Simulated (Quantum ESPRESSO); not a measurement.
Quantum ESPRESSO run on ZrO2 (P1, 6 atoms in the cell): self-consistent single point.

Method of the run: PBEsol, GBRV 1.5 ultrasoft (PBESOL) pseudopotentials (plane waves; Quantum ESPRESSO 7.5).

```yaml
crystal:
  lattice:
    - [3.60017, 0.00000, 0.00000]
    - [0.00000, 3.60017, 0.00000]
    - [0.00000, 0.00000, 5.22516]
  atoms:
    - { symbol: Zr, position: [0.00391, 0.01563, 0.00642] }
    - { symbol: Zr, position: [0.51765, 0.50137, 0.50509] }
    - { symbol: O, position: [0.01195, 0.49069, 0.29401] }
    - { symbol: O, position: [0.97105, 0.49596, 0.81561] }
    - { symbol: O, position: [0.50236, 0.97851, 0.19134] }
    - { symbol: O, position: [0.49308, 0.01784, 0.68753] }
```

Reference input (self-consistent single point, DFT, PBEsol, plane waves, GBRV 1.5 ultrasoft (PBESOL) pseudopotentials): ecutwfc = 40 Ry; ecutrho = 320 Ry; occupations = fixed; potentials = {Zr: zr_pbesol_v1.uspp.F.UPF, O: o_pbesol_v1.2.uspp.F.UPF}; K_POINTS = automatic 6 6 4 1 1 1; nbnd = 28; conv_thr = 1e-11 Ry. This run's input differs from it in these lines:

```diff
@@ -14,3 +14,3 @@
  ecutwfc = 40,
- ecutrho = 320,
+ ecutrho = 80,
  occupations = 'fixed',
```

Log, with long lists cut:

```
     Self-consistent Calculation

     iteration #  1     ecut=    40.00 Ry     beta= 0.70

     negative rho (up, down):  1.185E-01 0.000E+00

     total energy              =    -327.05978099 Ry
     estimated scf accuracy    <       2.10340337 Ry

     iteration #  2     ecut=    40.00 Ry     beta= 0.70

     negative rho (up, down):  1.180E-01 0.000E+00

     total energy              =    -327.00482319 Ry
     estimated scf accuracy    <       5.35555641 Ry

     iteration #  3     ecut=    40.00 Ry     beta= 0.70

     negative rho (up, down):  1.185E-01 0.000E+00

     total energy              =    -328.10972226 Ry
     estimated scf accuracy    <       0.03181357 Ry

   [... 11 blocks of this kind left out ...]

     iteration # 15     ecut=    40.00 Ry     beta= 0.70

     negative rho (up, down):  1.211E-01 0.000E+00

     total energy              =    -328.11994798 Ry
     estimated scf accuracy    <          4.3E-10 Ry

     iteration # 16     ecut=    40.00 Ry     beta= 0.70

     negative rho (up, down):  1.211E-01 0.000E+00
     End of self-consistent calculation

     highest occupied, lowest unoccupied level (ev):    11.0172   15.3523

!    total energy              =    -328.11994798 Ry
     estimated scf accuracy    <          7.6E-12 Ry

     convergence has been achieved in  16 iterations

     negative rho (up, down):  1.211E-01 0.000E+00

     Forces acting on atoms (cartesian axes, Ry/au):

     atom    1 type  1   force =    -0.00198592   -0.02727517    0.00073613
     atom    2 type  1   force =     0.00224209    0.02740217   -0.03584599
     atom    3 type  2   force =    -0.00904052   -0.00769918    0.04633073
     atom    4 type  2   force =     0.01119392    0.04369939   -0.04004656
     atom    5 type  2   force =     0.01017445    0.01171081    0.01004678
     atom    6 type  2   force =    -0.01258402   -0.04783802    0.01877891

     Total force =     0.108888     Total SCF correction =     0.000006

     negative rho (up, down):  1.211E-01 0.000E+00
          total   stress  (Ry/bohr**3)                   (kbar)     P=        2.05
  -0.00013983   0.00001756   0.00000405          -20.57        2.58        0.60
   0.00001756   0.00015228  -0.00020476            2.58       22.40      -30.12
   0.00000405  -0.00020476   0.00002945            0.60      -30.12        4.33

   JOB DONE.
```

The run converged in 16 iterations. Against the reference run the free energy falls by 7.7 meV/atom, the pressure goes from -0.32 to 0.21 GPa, the largest force moves little (1.545 to 1.551 eV/Å) and the gap on the mesh hardly changes (4.336 to 4.335 eV).

The starting cell comes from a database of computed structures (which also holds hypothetical and non-ambient phases and stackings), without a prior relaxation at this level. Its atoms were displaced at random from the sites of space group no. 137. Forces in this geometry exceed 1 eV/Å. The shifted mesh does not hold Γ, so a gap read on it misses any band edge there.

Cost on one core of a shared machine: roughly 90 s.
